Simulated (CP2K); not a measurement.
```yaml
crystal:
  lattice:
    - [4.57623, 0.00000, 0.00000]
    - [0.00000, 4.57623, 0.00000]
    - [0.00000, 0.00000, 2.95112]
  atoms:
    - { symbol: Ti, position: [0.00000, 0.00000, 0.01694] }
    - { symbol: Ti, position: [0.50000, 0.50000, 0.50000] }
    - { symbol: O, position: [0.30500, 0.30500, 0.00000] }
    - { symbol: O, position: [0.80500, 0.19500, 0.50000] }
    - { symbol: O, position: [0.19500, 0.80500, 0.50000] }
    - { symbol: O, position: [0.69500, 0.69500, 0.00000] }
```

Method of the run: CP2K with PBE, GAPW, pob-TZVP-rev2 basis, all electrons, non-relativistic.

The set-up and first iterations of a CP2K log for TiO₂ (Cmm2, 6 atoms in the cell):

```
 GLOBAL| Method name                                                        CP2K
 GLOBAL| Project name                                                       calc
 GLOBAL| Run type                                                   ENERGY_FORCE

 CELL| Volume [angstrom^3]:                                            61.802004
 CELL| Vector a [angstrom]:       4.576     0.000     0.000   |a| =     4.576230
 CELL| Vector b [angstrom]:       0.000     4.576     0.000   |b| =     4.576230
 CELL| Vector c [angstrom]:       0.000     0.000     2.951   |c| =     2.951120
 CELL| Angle (b,c), alpha [degree]:                                    90.000000
 CELL| Angle (a,c), beta  [degree]:                                    90.000000
 CELL| Angle (a,b), gamma [degree]:                                    90.000000
 CELL| Numerically orthorhombic:                                             YES
   [... lines left out ...]
 BRILLOUIN| K-point symmetry accuracy                               0.100000E-05
 BRILLOUIN| K-Point point group symmetrization                               OFF
 BRILLOUIN| Wavefunction type                                            COMPLEX
 BRILLOUIN| List of Kpoints [2 Pi/Bohr]                                        8
 BRILLOUIN| Number           Weight            X              Y              Z
 BRILLOUIN|     1           0.16667        0.00000        0.00000       -0.33333
 BRILLOUIN|     2           0.08333        0.00000        0.00000        0.00000
 BRILLOUIN|     3           0.16667        0.00000        0.50000       -0.33333
   [... 5 lines left out ...]
 *******************************************************************************

 Extrapolation method: initial_guess

 Re-scaling the density matrix to get the right number of electrons
                  # Electrons              Trace(P)               Scaling factor
                           76                76.000                        1.000

 Number of electrons:                                                         76
 Number of occupied orbitals:                                                 38
 Number of molecular orbitals:                                                51

 Number of orbital functions:                                                152
 Number of independent orbital functions:                                    152
 SCF WAVEFUNCTION OPTIMIZATION

  Step     Update method      Time    Convergence         Total energy    Change
     1 NoMix/Diag. 0.30E+00      -     4.41872096     -2000.0105723395 -2.00E+03
     2 Broy./Diag. 0.30E+00      -     0.17977288     -2002.9242899895 -2.91E+00
     3 Broy./Diag. 0.30E+00      -     0.15019716     -1999.1338866503  3.79E+00
     4 Broy./Diag. 0.30E+00      -     0.13312649     -2000.7175951061 -1.58E+00
     5 Broy./Diag. 0.30E+00      -     0.10895933     -1998.1357286018  2.58E+00
     6 Broy./Diag. 0.30E+00      -     0.09656249     -2000.9491867691 -2.81E+00
```

Task: Will this run converge, and how will it end?

Result: The run ended unconverged after 100 iterations. It gives no final result for the task that was set. The log goes on:

```
   [... 90 lines left out ...]
    97 Broy./Diag. 0.30E+00      -     0.00048802     -1999.7466347724  1.56E-05
    98 Broy./Diag. 0.30E+00      -     0.00053197     -1999.7466566844 -2.19E-05
    99 Broy./Diag. 0.30E+00      -     0.00057743     -1999.7466347030  2.20E-05
   100 Broy./Diag. 0.30E+00      -     0.00062728     -1999.7466486625 -1.40E-05
  Leaving inner SCF loop after reaching   100 steps.

  Overlap energy of the core charge distribution:               0.00000000000038
  Self energy of the core charge distribution:              -1010.23984521966906
  Core Hamiltonian energy:                                  -1043.83242412127174
  Hartree energy:                                             182.67272580585333
  Exchange-correlation energy:                                -30.21946328700085

  GAPW| Exc from hard and soft atomic rho1:                   -87.81185652065955
  GAPW| local Eh = 1 center integrals:                        -10.31578531957698
  Electronic entropic energy:                                  -0.00000000020584
  Fermi energy:                                                 0.32052151821364

  Total energy:                                             -1999.74664866253056
  Total energy (extrapolated to T->0):                      -1999.74664866242756

   [... lines left out ...]
 * /| |                                                                        *
 * / \                                                            qs_scf.F:702 *
 *******************************************************************************

 ===== Routine Calling Stack =====

            4 scf_env_do_scf
            3 qs_energies
            2 qs_forces
            1 CP2K
Abort(1) on node 0 (rank 0 in comm 0): application called MPI_Abort(MPI_COMM_WORLD, 1) - process 0
```

The starting cell has typed, rounded lattice constants, without a prior relaxation at this level. Its lattice was rescaled by up to half a per cent. One atom was moved a little off its site on purpose. Values carry the incompleteness of an atom-centred basis.

The run was DFT PBE, GAPW, pob-TZVP-rev2 basis, all electrons, non-relativistic. Main settings of its input:

* **CUTOFF**: 400 Ry
* **REL_CUTOFF**: 50 Ry
* **SMEAR/METHOD**: FERMI_DIRAC
* **ELECTRONIC_TEMPERATURE**: 580.23 K
* **KPOINTS/SCHEME**: MONKHORST-PACK 2 2 3
* **GAMMA_CENTERED**: T
* **XC_FUNCTIONAL**: PBE
* **Ti/BASIS_SET**: pob-TZVP-rev2
* **Ti/POTENTIAL**: ALL
* **O/BASIS_SET**: pob-TZVP-rev2
* **O/POTENTIAL**: ALL
* **METHOD**: GAPW
